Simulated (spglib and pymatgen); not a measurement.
```cif
data_Li12O16V4
_chemical_formula_sum 'Li12 V4 O16'
_space_group_name_H-M_alt 'Pnma'
_space_group_IT_number 62
_space_group_name_Hall '-P 2ac 2n'
_cell_length_a 10.80243
_cell_length_b 6.28772
_cell_length_c 5.04802
_cell_angle_alpha 90.000
_cell_angle_beta 90.000
_cell_angle_gamma 90.000
loop_
_atom_site_label
_atom_site_type_symbol
_atom_site_symmetry_multiplicity
_atom_site_Wyckoff_symbol
_atom_site_fract_x
_atom_site_fract_y
_atom_site_fract_z
_atom_site_occupancy
Li1 Li 8 d 0.16759 0.00401 0.68689 1
Li2 Li 4 c 0.07767 0.75000 0.30963 1
V1 V 4 c 0.08550 0.25000 0.18238 1
O1 O 4 c 0.43512 0.25000 0.20727 1
O2 O 4 c 0.08691 0.25000 0.84034 1
O3 O 8 d 0.16140 0.02625 0.29355 1
```

**Question.** Do the factor-group analysis of the Γ-point phonons.

**Answer.** Point group mmm, 32 atoms in the primitive cell, 96 modes. Γ = 14Ag + 10B1g + 14B2g + 10B3g + 10Au + 14B1u + 10B2u + 14B3u. Acoustic: B1u + B2u + B3u. IR active: 13B1u + 9B2u + 13B3u. Raman active: 14Ag + 10B1g + 14B2g + 10B3g. Silent: 10Au. (Labels as in phonopy's character tables, standard setting.)

Coordinates from mp-581162 of the Materials Project (computed, not measured). By spglib and pymatgen, symprec 0.01 Å.
